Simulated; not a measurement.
DFT, PBE, plane waves, the program's default PAW files: GaBi (from the phase in space group 216, mp-1018126), 2 atoms. Basis and mesh were picked for this test and aren't claimed converged.

* **cell**: 4.50, 4.50, 4.50 Å; 60, 60, 60°
* **task**: single point
* **k mesh**: 10×10×10
* **hamiltonian.xc**: pbe
* **kind of files**: paw
* **scf.occupations.method**: fermi_dirac
* **scf.occupations.width**: 0.1 eV
* **output.forces**: true
* **binding of workers (--pin)**: off
* **k-point pools (--kpoint-pools)**: 1
* **memory maximum (--max-ram)**: 8GiB
* **accuracy**: medium (default)
* **basis.precision**: auto (default)
* **basis.xc_grid**: 2 (default)
* **scf.eigensolver.kind**: auto (default)
* **scf.mixing.algorithm**: auto (default)
* **scf.mixing.preconditioner**: auto (default)
* **scf.convergence.dr2_threshold**: 1e-07 (default)
* **scf.lower_state_search**: light (default)
* **k-points after symmetry**: 47
* **bands at the start**: 18
* **electrons**: 28
* **plane waves at Γ**: 1243
* **cutoff (eV)**: 420
* **FFT grid**: 32×32×32
* **symmetry operations**: 24

One run each. The counts of a restarted run leave out the earlier run.

All on 4 threads. Base settings, kept where nothing else is said: earlier_run = none (default) (scf.initial_density.chi_scale, scf.initial_density.normalization, checkpoint.read, checkpoint.density_extrapolation, kpoints.initial_grid not set). The settings tried:
- checkpoint.read = first.ck, earlier_run = first_atom_moved_ang=0.03 orbitals_saved=true, checkpoint.density_extrapolation = none
- checkpoint.read = first.ck, earlier_run = first_atom_moved_ang=0.3 orbitals_saved=false
- kpoints.initial_grid = auto
- checkpoint.read = first.ck, earlier_run = first_atom_moved_ang=0 orbitals_saved=false scf.convergence.dr2_threshold=0.001
- checkpoint.read = first.ck, earlier_run = first_atom_moved_ang=0 orbitals_saved=false hamiltonian.xc=lda
- checkpoint.read = first.ck, earlier_run = first_atom_moved_ang=0.1 orbitals_saved=false
- checkpoint.read = first.ck, earlier_run = first_atom_moved_ang=0 orbitals_saved=true scf.convergence.dr2_threshold=0.001
- checkpoint.read = first.ck, earlier_run = first_atom_moved_ang=0.1 orbitals_saved=false, checkpoint.density_extrapolation = none
- the base settings
- checkpoint.read = first.ck, earlier_run = first_atom_moved_ang=0 orbitals_saved=false kpoints.mp_grid.grid=5×5×5
- checkpoint.read = first.ck, earlier_run = first_atom_moved_ang=0.03 orbitals_saved=false
- checkpoint.read = first.ck, earlier_run = first_atom_moved_ang=0.1 orbitals_saved=false, checkpoint.density_extrapolation = follow_atoms
- scf.initial_density.chi_scale = 0.1
- scf.initial_density.chi_scale = 0, scf.initial_density.normalization = cell

Problem. Which settings need the fewest SCF iterations (all cycles of the run, searches included), which the most, and do any fail to converge?

Solution. Fewest SCF iterations (all cycles of the run, searches included), with those close behind: checkpoint.read = first.ck, earlier_run = first_atom_moved_ang=0.03 orbitals_saved=false (3); checkpoint.read = first.ck, earlier_run = first_atom_moved_ang=0.1 orbitals_saved=false (5); checkpoint.read = first.ck, earlier_run = first_atom_moved_ang=0.1 orbitals_saved=false, checkpoint.density_extrapolation = follow_atoms (5); checkpoint.read = first.ck, earlier_run = first_atom_moved_ang=0 orbitals_saved=false scf.convergence.dr2_threshold=0.001 (5); checkpoint.read = first.ck, earlier_run = first_atom_moved_ang=0 orbitals_saved=true scf.convergence.dr2_threshold=0.001 (5); checkpoint.read = first.ck, earlier_run = first_atom_moved_ang=0 orbitals_saved=false kpoints.mp_grid.grid=5×5×5 (6). Most among those that reach the base run's result: kpoints.initial_grid = auto (14). All converged.

```
setting                                                                                                                                   SCF iterations (all cycles of the run, searches included)  applications of H to a band        end
----------------------------------------------------------------------------------------------------------------------------------------  ---------------------------------------------------------  ---------------------------  ---------
checkpoint.read = first.ck, earlier_run = first_atom_moved_ang=0.03 orbitals_saved=false                                                                                                          3                        11334  converged
checkpoint.read = first.ck, earlier_run = first_atom_moved_ang=0.1 orbitals_saved=false                                                                                                           5                        13600  converged
checkpoint.read = first.ck, earlier_run = first_atom_moved_ang=0.1 orbitals_saved=false, checkpoint.density_extrapolation = follow_atoms                                                          5                        13600  converged
checkpoint.read = first.ck, earlier_run = first_atom_moved_ang=0 orbitals_saved=false scf.convergence.dr2_threshold=0.001                                                                         5                        13749  converged
checkpoint.read = first.ck, earlier_run = first_atom_moved_ang=0 orbitals_saved=true scf.convergence.dr2_threshold=0.001                                                                          5                        11456  converged
checkpoint.read = first.ck, earlier_run = first_atom_moved_ang=0 orbitals_saved=false kpoints.mp_grid.grid=5×5×5                                                                                  6                        13635  converged
the base settings                                                                                                                                                                                 7                        15732  converged
checkpoint.read = first.ck, earlier_run = first_atom_moved_ang=0.3 orbitals_saved=false                                                                                                           7                        14879  converged
checkpoint.read = first.ck, earlier_run = first_atom_moved_ang=0.03 orbitals_saved=true, checkpoint.density_extrapolation = none                                                                  7                        15717  converged
checkpoint.read = first.ck, earlier_run = first_atom_moved_ang=0 orbitals_saved=false hamiltonian.xc=lda                                                                                          7                        15349  converged
scf.initial_density.chi_scale = 0.1                                                                                                                                                               8                        16068  converged
scf.initial_density.chi_scale = 0, scf.initial_density.normalization = cell                                                                                                                       9                        18179  converged
checkpoint.read = first.ck, earlier_run = first_atom_moved_ang=0.1 orbitals_saved=false, checkpoint.density_extrapolation = none                                                                 10                        18064  converged
kpoints.initial_grid = auto                                                                                                                                                                      14                        16722  converged
```

Keys are those of the program.
